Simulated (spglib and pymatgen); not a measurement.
**YNiGe structure problem**

```cif
data_Ge4Ni4Y4
_chemical_formula_sum 'Y4 Ni4 Ge4'
_space_group_name_H-M_alt 'Pnma'
_space_group_IT_number 62
_space_group_name_Hall '-P 2ac 2n'
_cell_length_a 6.92176
_cell_length_b 4.20570
_cell_length_c 7.25281
_cell_angle_alpha 90.000
_cell_angle_beta 90.000
_cell_angle_gamma 90.000
loop_
_atom_site_label
_atom_site_type_symbol
_atom_site_symmetry_multiplicity
_atom_site_Wyckoff_symbol
_atom_site_fract_x
_atom_site_fract_y
_atom_site_fract_z
_atom_site_occupancy
Y1 Y 4 c 0.00762 0.25000 0.29277 1
Ni1 Ni 4 c 0.19135 0.75000 0.08070 1
Ge1 Ge 4 c 0.19761 0.25000 0.91138 1
```

Compute the powder pattern for Cu Kα radiation (λ = 1.54184 Å).

Simulated powder pattern, Cu Kα, λ = 1.54184 Å (kinematic, ideal powder, no thermal factors, no anomalous dispersion; the 30 strongest lines at most, above 1 %, up to 2θ = 90°):

```tsv
2θ (°)	I/Imax (%)	hkl
17.71	4.5	(101)
35.15	41	(112)
35.81	100	(211)
35.87	41	(202)
39.48	7.7	(103)
41.05	28	(301)
43.01	39	(020)
43.16	60	(013)
50.94	3.6	(213)
51.75	6.0	(312)
52.91	5.2	(400)
55.02	3.3	(303)
57.21	21	(222)
57.37	6.2	(204)
59.12	6.0	(411)
59.80	4.5	(123)
60.97	17	(321)
65.78	6.9	(105)
69.07	3.0	(501)
69.64	22	(314)
70.47	4.3	(420)
70.58	4.9	(413)
73.74	4.4	(132)
74.14	11	(231)
74.31	5.6	(224)
77.16	14	(512)
78.94	9.6	(033)
81.87	7.4	(125)
84.58	3.2	(116)
84.93	3.3	(521)
```

Coordinates from mp-1103655 of the Materials Project (computed, not measured). (spglib and pymatgen; tolerance 0.01 Å.)
